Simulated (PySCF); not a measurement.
# Worked example: dipole moment from atomic charges

CH2ClFOSi, SMILES F[Si@@H](C=O)Cl. Atoms are numbered in the order given.

```xyz
7

O      2.4636    -0.6886    -0.0531
C      1.5545    -0.0555    -0.5372
Si    -0.2635    -0.4758    -0.0838
F     -1.1444    -0.5258    -1.4449
Cl    -0.9664     1.0703     1.0843
H      1.7568     0.8070    -1.2326
H     -0.3743    -1.7665     0.6243
```

The structure is a stationary point at B3LYP-D3(BJ)/def2-SVP. The structure was generated by enumeration; whether it is a known compound was not checked. One conformer was computed; it need not be the lowest.

Charges (e) from PBE/def2-TZVP (PySCF):

```csv
atom,IAO,Mulliken
O1,-0.321,-0.188
C2,-0.029,0.000
Si3,1.145,0.573
F4,-0.505,-0.269
Cl5,-0.280,-0.193
H6,0.109,0.086
H7,-0.118,-0.010
```

The dipole moment of the full density is 0.59 D.

What dipole moment does each set of point charges give, and which comes closer to that of the density?


μ = Σ q r, and 1 e Å = 4.8032 D.
IAO: Σ q r = (-0.053, -0.060, 0.155) e Å, |μ| = 0.84 D.
Mulliken: Σ q r = (0.035, -0.121, 0.029) e Å, |μ| = 0.62 D.
Mulliken comes closer in size. Point charges leave out the atoms' own dipoles (lone pairs, polarised bonds); fits to the potential absorb them, partitions of the density don't.
